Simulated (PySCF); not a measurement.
Gas-phase reaction: CH₂CO (ketene) + 4 CH₃ → HCHO (formaldehyde) + CH₃C(CH₃)₂CH₃

Computed with PySCF (xtb for GFN2) and rigid-rotor harmonic-oscillator thermochemistry at 1 bar. 'Table' is the NASA 1993 thermochemical table (part measured, part estimated). † marks an energy on the PBE0/def2-TZVP geometry and frequencies; other levels use their own. MP2 freezes the core. Open shells (unrestricted): CH₃ (multiplicity 2); the rest are closed-shell singlets. GFN2 has no spin-polarisation term. MP2 isn't extrapolated to the basis-set limit. The table's entry may be an old estimate for CH₂CO (ketene), CH₃C(CH₃)₂CH₃ (not checked at source).

```
level              ΔH°(298 K), kJ
-----------------  --------------
table                      -815.5
BLYP/def2-TZVP†            -685.4
GFN2-xTB                        …
M06-2X/def2-TZVP†               …
MP2/def2-TZVPP†            -834.9
PBE/def2-TZVP†             -772.1
PBE0/def2-TZVP                  …
r2SCAN/def2-TZVP†               …
LDA/def2-TZVP†             -979.4
```

Problem. Complete the blanks.

Solution. 
- GFN2-xTB, ΔH°(298 K), kJ: -1087.5
- M06-2X/def2-TZVP†, ΔH°(298 K), kJ: -810.0
- PBE0/def2-TZVP, ΔH°(298 K), kJ: -776.0
- r2SCAN/def2-TZVP†, ΔH°(298 K), kJ: -718.1
